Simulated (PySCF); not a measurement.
Gas-phase reaction: 4 BCl2 + 2 HCl = BH2Cl + 3 BCl3

Method: PySCF energies plus ideal-gas RRHO corrections (1 bar). † marks an energy on the PBE0/def2-TZVP geometry and frequencies; other levels use their own. CCSD(T) freezes the core. 6-31G* has spherical d functions here. Open shells (unrestricted): BCl2 (multiplicity 2); the rest are closed-shell singlets. B3LYP is the form with VWN-RPA correlation. BH2Cl: computed as isolated molecules; such fragments, hydroxides, amides, oligomers or adducts are transient or little studied in the gas. CCSD(T) isn't extrapolated to the basis-set limit; its ΔH°(298 K) is -994.5 kJ in def2-SVP and -975.2 kJ in def2-TZVPP. The harmonic model lacks anharmonicity and excited electronic states, which grow with temperature; levels with a mode under 35 cm⁻¹ are left out.

ΔH° and ΔS° at 298 K: B3LYP/6-31G* -990 kJ, -353 J/K; CCSD(T)/def2-SVP† -995 kJ, -352 J/K; HF/6-31G* -837 kJ, -355 J/K; M06-2X/def2-TZVP† -978 kJ, -352 J/K.

Q: With the heat capacities included, give log10 K (1 bar) at 1000, 1200, 1400, 1800, 2000 K from B3LYP/6-31G*, CCSD(T)/def2-SVP†, HF/6-31G*, M06-2X/def2-TZVP†.

A: 
```tsv
T (K)	B3LYP/6-31G*	CCSD(T)/def2-SVP†	HF/6-31G*	M06-2X/def2-TZVP†
1000	33.3	33.6	25.2	32.8
1200	24.8	25.1	17.9	24.3
1400	18.7	18.9	12.8	18.3
1800	10.6	10.9	6.0	10.4
2000	7.8	8.1	3.6	7.6
```
